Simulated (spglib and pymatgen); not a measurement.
**Tm₅Tl₃ structure problem**

```
CELL_PARAMETERS angstrom
      8.82798     0.00000     0.00000
     -4.41399     7.64525     0.00000
      0.00000     0.00000     6.52183
ATOMIC_POSITIONS crystal
  Tm 0.66667 0.33333 0.00000
  Tm 0.33333 0.66667 0.00000
  Tm 0.33333 0.66667 0.50000
  Tm 0.66667 0.33333 0.50000
  Tm 0.76409 0.76409 0.75000
  Tm 0.23591 0.23591 0.25000
  Tm 0.00000 0.76409 0.25000
  Tm 0.00000 0.23591 0.75000
  Tm 0.23591 0.00000 0.75000
  Tm 0.76409 0.00000 0.25000
  Tl 0.40148 0.40148 0.75000
  Tl 0.59852 0.59852 0.25000
  Tl 0.00000 0.40148 0.25000
  Tl 0.00000 0.59852 0.75000
  Tl 0.59852 0.00000 0.75000
  Tl 0.40148 0.00000 0.25000
```

**Question.** Give the reciprocal lattice vectors (with 2π) and the volume of the Brillouin zone.

**Answer.** rows in 1/Å:
```
0.7117  0.4109  0.0000
0.0000  0.8218  0.0000
0.0000  0.0000  0.9634
```

Zone volume 0.5635 Å⁻³.

**Question.** How many irreducible k-points remain of a Γ-centred 6×6×8 mesh, with time reversal?

**Answer.** 35 of 288.

Structure: Materials Project mp-1190038, relaxed with DFT. By spglib and pymatgen, symprec 0.01 Å.
